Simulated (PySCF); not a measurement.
Series CXY, Y = H, computed as singlets and as triplets. Isolated molecules, 0 K electronic values unless said otherwise. One relaxed conformer stands for each flexible species; it need not be the lowest. Strings in code marks are SMILES.

All values below come from PBE-D3(BJ)/def2-TZVP // PBE0-D3(BJ)/def2-TZVP in PySCF 2.14.0. 

```csv
species,highest occupied spin orbital (eV)
"X = H, multiplicity 3 (`[CH2]` (lower triplet))",___
"X = methyl, multiplicity 3 (`[CH]C` (lower triplet))",-4.66
"X = fluoro, multiplicity 3 (`[CH]F` (excited triplet))",-4.80
"X = chloro, multiplicity 3 (`Cl[CH]` (triplet; the order of the spin states depends on the level))",-4.93
"X = amino, multiplicity 1 (`[CH]N` (lower singlet))",–
"X = amino, multiplicity 3 (`[CH]N` (excited triplet))",-4.23
"X = cyano, multiplicity 3 (`[CH]C#N` (lower triplet))",-6.62
"X = ethynyl, multiplicity 3 (`C#C[CH]` (lower triplet))",___
"X = mercapto, multiplicity 1 (`[CH]S` (lower singlet; H–C–S–H torsion 0°))",–
"X = mercapto, multiplicity 3 (`S[CH]` (excited triplet; H–C–S–H torsion 98°))",-5.01
"X = formyl, multiplicity 3 (`C(=O)[CH]` (triplet; the order of the spin states depends on the level; H–C–C–O torsion 0°))",-6.30
"X = AlH2, multiplicity 3 (`[CH][AlH2]` (lower triplet))",-5.67
```

### Question
What belongs in the gaps?

### Answer

- X = H, multiplicity 3 (`[CH2]` (lower triplet)), highest occupied spin orbital (eV): -5.69
- X = ethynyl, multiplicity 3 (`C#C[CH]` (lower triplet)), highest occupied spin orbital (eV): -5.26
